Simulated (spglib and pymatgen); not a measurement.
Cs(WO₃)₃ structure problem

This cell was written in a non-standard basis with a shifted origin.

```
Cs(WO3)3
1.0
   -1.92200    -6.93865    -4.23307
    1.74929    -0.05413    -7.21350
    2.21865    -3.06971     0.56107
Cs O W
1 9 3
Direct
  0.39427   0.47587   0.30380
  0.60580   0.68740   0.59227
  0.89427   0.47587   0.80380
  0.97121   0.68740   0.22686
  0.39427   0.97587   0.30380
  0.89427   0.97587   0.80380
  0.81733   0.26434   0.38074
  0.60580   0.05281   0.59227
  0.18274   0.26434   0.01533
  0.18274   0.89893   0.01533
  0.89427   0.97587   0.30380
  0.39427   0.97587   0.80380
  0.89427   0.47587   0.30380
```

**Question.** Reduce this cell to its standard setting and name the space group.

**Answer.** Hexagonal, point group 6/mmm, Pearson symbol hP13; the primitive cell holds 13 atoms. Sites, in one of the equivalent choices of origin:

Space group P6/mmm (No. 191); a = 7.423 Å, b = 7.423 Å, c = 3.829 Å, α = 90.00°, β = 90.00°, γ = 120.00°

```
atom  site  symmetry       x       y       z
----  ----  --------  ------  ------  ------
Cs      1a     6/mmm  0.0000  0.0000  0.0000
W       3g       mmm  0.5000  0.5000  0.5000
O       3f       mmm  0.0000  0.5000  0.0000
O       6m       mm2  0.2115  0.4231  0.5000
```

Coordinates from mp-753119 of the Materials Project (computed, not measured). Worked out with spglib and pymatgen to 0.01 Å.
